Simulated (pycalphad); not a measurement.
# Effect of Fe content in Al-Cu-Fe

Source of the numbers: pycalphad with the COST 507 light-alloy database (1999); pressure 1 atm. The data set is of 1999 and partly superseded. Not assessed as a whole: an extrapolation from subsystems, which can miss ternary compounds. Amounts are mole fractions of atoms.

| alloy | liquidus (K) | first solid | solidus (K) | phases at 725 K |
|---|---|---|---|---|
| Al-6.08Cu-1.79Fe (at.%) | 1069 | AL13FE4 | 821 | fcc 0.76, ALCU_THETA 0.16, AL13FE4 0.08 |
| Al-6.08Cu-2.68Fe (at.%) | 1121 | AL13FE4 | 821 | fcc 0.72, ALCU_THETA 0.16, AL13FE4 0.11 |
| Al-6.08Cu-3.58Fe (at.%) | 1161 | AL13FE4 | 821 | fcc 0.68, ALCU_THETA 0.17, AL13FE4 0.15 |
| Al-6.08Cu-5.37Fe (at.%) | 1222 | AL13FE4 | 821 | fcc 0.60, AL13FE4 0.23, ALCU_THETA 0.17 |
| Al-6.08Cu-7.16Fe (at.%) | 1268 | AL13FE4 | 821 | fcc 0.53, AL13FE4 0.30, ALCU_THETA 0.17 |
| Al-6.08Cu-10.74Fe (at.%) | [?] | AL13FE4 | 821 | [?] |

Question: Fill in the missing entries.

Answer: 
- Al-6.08Cu-10.74Fe (at.%), liquidus (K): 1331
- Al-6.08Cu-10.74Fe (at.%), phases at 725 K: AL13FE4 0.45, fcc 0.37, ALCU_THETA 0.18

Database names, with the compositions (at.%) that they take in these runs: AL13FE4: Al 76 Fe 24; ALCU_THETA: Al 67 Cu 32.
